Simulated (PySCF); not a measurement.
Precursor series Zr Cl-OH. Gas-phase values, no solvent. One relaxed conformer stands for each flexible species; it need not be the lowest.

The HOMO–LUMO gap from two functionals at the same geometries (PBE-D3(BJ)/def2-SVP), both in PySCF: PBE-D3(BJ)/def2-TZVP and TPSSh-D3(BJ)/def2-TZVP. 

```tsv
species	PBE-D3(BJ)/def2-TZVP (eV)
0 of 4 Cl replaced by OH	4.79
2 of 4 Cl replaced by OH ([Zr(Cl)2(OH)2])	5.35
3 of 4 Cl replaced by OH	5.99
4 of 4 Cl replaced by OH ([Zr(OH)4])	6.13
```

Q: What does TPSSh-D3(BJ)/def2-TZVP give for each?

A: 
- 0 of 4 Cl replaced by OH: 5.80
- 2 of 4 Cl replaced by OH ([Zr(Cl)2(OH)2]): 6.42
- 3 of 4 Cl replaced by OH: 7.12
- 4 of 4 Cl replaced by OH ([Zr(OH)4]): 7.31
Over these rows, drawn at random from the members with no instability flagged (it was tested for open shells, ions and some series alone), PBE minus TPSSh-D3(BJ): mean -1.10 eV, from -1.19 eV to -1.01 eV.
